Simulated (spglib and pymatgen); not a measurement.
Space group R-3m, hexagonal axes (No. 166); a = 2.954 Å, b = 2.954 Å, c = 18.106 Å, α = 90.00°, β = 90.00°, γ = 120.00°

```csv
atom,site,symmetry,x,y,z
Ni,3b,-3m,0.0000,0.0000,0.5000
Au,3a,-3m,0.0000,0.0000,0.0000
O,6c,3m,0.0000,0.0000,0.1123
```

Describe the stacking of atomic layers parallel to (012) and the surface mesh of an ideal cut.

Surface mesh 2.954 Å × 6.272 Å, angle 90.0°, area 18.53 Å². The stacking repeats (up to a lateral shift) every 2.462 Å. Layers (atoms within 0.1 Å grouped), per mesh:

| layer | height (Å) | atoms | gap to next (Å) |
|---|---|---|---|
| 1 | 0.00 | O | 0.55 |
| 2 | 0.55 | Ni Au | 0.55 |
| 3 | 1.11 | O | 1.36 |

The structure is the DFT-relaxed one (GGA, GGA+U or r2SCAN) of Materials Project entry mp-997167. Analysis: spglib and pymatgen, 0.01 Å.
